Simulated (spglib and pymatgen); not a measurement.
**Te₄MoW: one structure**

Data:

```xyz
6
Lattice="3.5622 0.0000 0.0000 -1.7811 3.0849 0.0000 0.0000 0.0000 24.3191" Properties=species:S:1:pos:R:3 pbc="T T T"
Te     0.0000     0.0000    12.7590
Te     0.0000     2.0566     1.8733
Te     0.0000     2.0566     5.4621
Te     0.0000     0.0000     9.1792
Mo     0.0000     2.0566    10.9699
W      0.0000     0.0000     3.6671
```

Task: Reduce this cell to its standard setting and name the space group.

Result: Trigonal, point group 3m, Pearson symbol hP6; the primitive cell holds 6 atoms. Sites, in one of the equivalent choices of origin:

Space group P3m1 (No. 156); a = 3.5622 Å, b = 3.5622 Å, c = 24.3191 Å, α = 90.00°, β = 90.00°, γ = 120.00°

```json
[
 {"atom": "Te", "site": "1a", "symmetry": "3m.", "x": "0.0000", "y": "0.0000", "z": "0.5247"},
 {"atom": "Te", "site": "1b", "symmetry": "3m.", "x": "0.3333", "y": "0.6667", "z": "0.0770"},
 {"atom": "Te", "site": "1b", "symmetry": "3m.", "x": "0.3333", "y": "0.6667", "z": "0.2246"},
 {"atom": "Te", "site": "1a", "symmetry": "3m.", "x": "0.0000", "y": "0.0000", "z": "0.3774"},
 {"atom": "Mo", "site": "1b", "symmetry": "3m.", "x": "0.3333", "y": "0.6667", "z": "0.4511"},
 {"atom": "W", "site": "1a", "symmetry": "3m.", "x": "0.0000", "y": "0.0000", "z": "0.1508"}
]
```

Coordinates from mp-1023941 of the Materials Project (computed, not measured). Analysis: spglib and pymatgen, 0.01 Å.
